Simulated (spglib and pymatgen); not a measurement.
## Cs₂RbYI₆ structure problem

```
Cs2RbYI6
1.0
    0.00000     6.52461     6.52461
    6.52461     0.00000     6.52461
    6.52461     6.52461     0.00000
Cs Rb Y I
2 1 1 6
Direct
  0.75000   0.75000   0.75000
  0.25000   0.25000   0.25000
  0.50000   0.50000   0.50000
  0.00000   0.00000   0.00000
  0.76796   0.23204   0.23204
  0.23204   0.76796   0.76796
  0.23204   0.76796   0.23204
  0.76796   0.23204   0.76796
  0.23204   0.23204   0.76796
  0.76796   0.76796   0.23204
```

Task: Compute the reciprocal basis b1, b2, b3 (a_i·b_j = 2π δ_ij).

Result: rows in 1/Å:
```
-0.4815   0.4815   0.4815
 0.4815  -0.4815   0.4815
 0.4815   0.4815  -0.4815
```

Zone volume 0.4465 Å⁻³.

Task: Reduce the Γ-centred 3×3×3 Monkhorst–Pack mesh by symmetry and time reversal: how many points are left?

Result: 4 of 27.

Task: Give a standard band path and its points in this reciprocal basis.

Result: Several could match; the one computed here: the path of Hinuma et al. (seekpath, lattice type cF2): Γ–X, X–U, K–Γ, Γ–L, L–W, W–X.

```csv
point,k1,k2,k3
Γ,0.0000,0.0000,0.0000
X,0.5000,0.0000,0.5000
U,0.6250,0.2500,0.6250
K,0.3750,0.3750,0.7500
L,0.5000,0.5000,0.5000
W,0.5000,0.2500,0.7500
```

The structure is the DFT-relaxed one (GGA, GGA+U or r2SCAN) of Materials Project entry mp-1112507. Analysis: spglib and pymatgen, 0.01 Å.
